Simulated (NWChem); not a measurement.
# CH$_{6}$AlOP; SMILES [CH3][Al]([OH])[PH2]

```xyz
10

Al    -0.0583    -0.4665     0.0088
C      1.5053    -1.6242     0.0247
H      1.9738    -1.6607    -0.9736
H      1.2318    -2.6542     0.3022
H      2.2778    -1.2685     0.7257
O     -1.5864    -1.2295     0.0247
H     -2.4458    -0.8065     0.0104
P      0.0786     1.8709     0.0829
H     -0.9434     2.0629    -0.8990
H      1.1455     1.9092    -0.8686
```
Atoms are numbered in this order, from 1.

Program: NWChem. Geometry: optimised at PBE0/def2-SVP. Total energies compare along this basis series because the functional is fixed.

```csv
level,basis functions,energy (Ha),highest occupied level (eV),orbital gap (eV),dipole (D),relative time
PBE/def2-SVP,94,-700.0790,-5.80,4.81,0.83,1
PBE/def2-SVPD,139,-700.1001,-5.99,4.77,0.52,3
PBE/def2-TZVP,172,-700.4279,-5.94,4.77,0.58,3
PBE/def2-TZVPP,230,-700.4317,-5.94,4.77,0.56,7
```

The last column is a rough cost ratio, cheapest run = 1.
